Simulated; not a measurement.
Potential energy curve for BBe (anion, charge -1), lowest triplet found (which spin is the ground state isn't settled by this scan).

Levels of theory: CASSCF(6,8)/aug-cc-pVDZ.

The active space was taken from AVAS on the full valence shells. The lowest solution found at each distance is kept, so the active orbitals can change their character along the curve. Natural occupation numbers of the active orbitals:

```tsv
R / Å	occupations
1.30	1.97 1.57 0.99 0.99 0.41 0.03 0.03 0.01
1.39	1.97 1.58 0.99 0.99 0.40 0.03 0.03 0.01
1.50	1.97 1.61 0.99 0.99 0.37 0.03 0.03 0.01
1.57	1.97 1.62 0.98 0.98 0.36 0.04 0.04 0.01
1.65	1.96 1.64 0.98 0.98 0.34 0.04 0.04 0.02
1.73	1.96 1.66 0.98 0.98 0.32 0.04 0.04 0.02
1.76	1.96 1.67 0.98 0.98 0.31 0.04 0.04 0.02
1.81	1.96 1.68 0.98 0.98 0.30 0.05 0.05 0.02
1.86	1.96 1.69 0.98 0.98 0.28 0.05 0.05 0.02
1.94	1.95 1.70 0.97 0.97 0.27 0.05 0.05 0.02
2.02	1.95 1.72 0.97 0.97 0.25 0.06 0.06 0.02
2.15	1.95 1.74 0.97 0.97 0.22 0.06 0.06 0.03
```

The scan ran from 1.30 to 6.06 Å; beyond the distances shown full CI changes its symmetry label. Where the anion isn't bound against loss of the electron, the finite basis alone holds it.
